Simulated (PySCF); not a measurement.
Gas-phase reaction: 2 Ga(CH3)3.NH3 + C4H10 (n-butane) = 2 Ga(CH3)2NH2 + 3 C2H6

Method: PySCF energies plus ideal-gas RRHO corrections (1 bar). S°(298 K) at PBE0/def2-TZVP differs from the NASA 1993 table for C4H10 (n-butane) (-9 J/mol/K); whether the harmonic model or the table's entry is off was not settled. † marks an energy on the PBE0/def2-TZVP geometry and frequencies; other levels use their own. 6-31G* has spherical d functions here. All species are closed-shell singlets. B3LYP is the form with VWN-RPA correlation. Ga: all electrons, no relativistic terms. Adducts (Ga(CH3)3.NH3) have no counterpoise correction, and HF, PBE, BLYP, B3LYP and PBE0 lack dispersion. Methyl groups turn as free rotors in Ga(CH3)2NH2. Ga(CH3)2NH2: computed as isolated molecules; such fragments, hydroxides, amides, oligomers or adducts are transient or little studied in the gas. The harmonic model lacks anharmonicity and excited electronic states, which grow with temperature; levels with a mode under 35 cm⁻¹ are left out. Internal rotation in C4H10 (n-butane), C2H6 is treated as a harmonic vibration of one conformer, which makes the entropy rough. Soft modes under 120 cm⁻¹ make the harmonic entropy rough for Ga(CH3)3.NH3.

```tsv
level	ΔE electronic, kJ	ΔH°(298 K), kJ	ΔS°(298 K), J/K	ΔG°(2500 K), kJ
B3LYP/6-31G*	-2	-18	244	-478
B3LYP/def2-TZVP†	-17	-32	246	-493
BLYP/def2-TZVP†	-36	-52	246	-513
HF/def2-TZVP†	-25	-41	246	-502
PBE/def2-SVP	33	17	248	-449
PBE0/def2-SVP†	44	28	246	-433
PBE0/def2-TZVP	22	6	246	-455
ωB97M-V/def2-TZVP†	41	25	246	-436
```
ΔH° is lowest at BLYP/def2-TZVP† and highest at PBE0/def2-SVP†. No reference value is set beside these.
